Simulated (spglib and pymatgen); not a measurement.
**Sr₂MgMoO₆ in Fm-3m**

Space group Fm-3m (No. 225); a = b = c = 8.003 Å, α = β = γ = 90.00°

```tsv
atom	site	symmetry	x	y	z
Sr	8c	-43m	0.2500	0.2500	0.2500
Mg	4b	m-3m	0.5000	0.5000	0.5000
Mo	4a	m-3m	0.0000	0.0000	0.0000
O	24e	4m.m	0.0000	0.0000	0.2427
```

Task: How many optical modes are there at Γ, of which symmetry, and which show in IR and Raman spectra?

Result: Point group m-3m, 10 atoms in the primitive cell, 30 modes. Γ = A1g + Eg + T1g + 2T2g + 5T1u + T2u. Acoustic: T1u. IR active: 4T1u. Raman active: A1g + Eg + 2T2g. Silent: T1g + T2u. (Labels as in phonopy's character tables, standard setting.)

Task: State what symmetry allows for the dielectric, piezoelectric and elastic tensors.

Result: 
| Item | Result |
|---|---|
| Point group | m-3m |
| Centre of inversion | yes |
| Chiral (Sohncke) group | no |
| Spontaneous polarisation | forbidden |
| Dielectric tensor | 1 independent; non-zero ε11, ε22, ε33 |
| Piezoelectric tensor | all zero |
| Elastic tensor | 3 independent; non-zero C11, C12, C13, C22, C23, C33, C44, C55, C66 |

(Cartesian frame: a along x, b in the xy plane; Voigt indices.)

The structure is the DFT-relaxed one (GGA, GGA+U or r2SCAN) of Materials Project entry mp-1206730. Worked out with spglib and pymatgen to 0.01 Å.
